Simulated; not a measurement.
**SiC (zinc blende, 3C), cut as (110) film, 6 layers, bare, biaxial strain -1.5 %**

Cell contents Si6C6 (12 atoms). The cell is periodic, with vacuum round the object.

Method: PBE (plane waves to 420 eV, PAW).

k-points: Γ-centred 6×9×1 mesh; occupations: Fermi-Dirac, 0.020 eV; spin polarisation not allowed. No spin-orbit coupling.

 The relaxation kept the symmetry of its start, so a lower minimum of less symmetry isn't excluded. The in-plane lattice is held at the strain named. The smallest surface cell admits no reconstruction.

```
Item                                                                                        Value
-------------------------------------------------------------------  ----------------------------
electronic character                                                                 not metallic
Kohn-Sham band gap                                                                        0.51 eV
character of the gap on the mesh and a band path of the cell's zone                      indirect
k-point of the valence-band top (reciprocal lattice units)                (-0.444, -0.444, 0.000)
k-point of the conduction-band bottom (reciprocal lattice units)           (0.000, -0.500, 0.000)
depth of the highest filled level under the vacuum level                                  5.64 eV
depth of the lowest empty level under the vacuum level                                    5.13 eV
weight of the highest filled level on the outer atoms                                        0.75
weight of the lowest empty level on the outer atoms                                          0.57
excess energy per atom over the reference cells CSi                                 0.419 eV/atom
excess energy per area of one face                                                      3.06 J/m²
change of bonding against the cut                                                            none
number of neighbours within 2.224 Å                                  3 for 4 atoms, 4 for 8 atoms
mean C-Si distance (least to greatest)                                   1.860 Å (1.774 to 1.926)
cost of relaxation and final run                                          roughly 0.03 core-hours
```
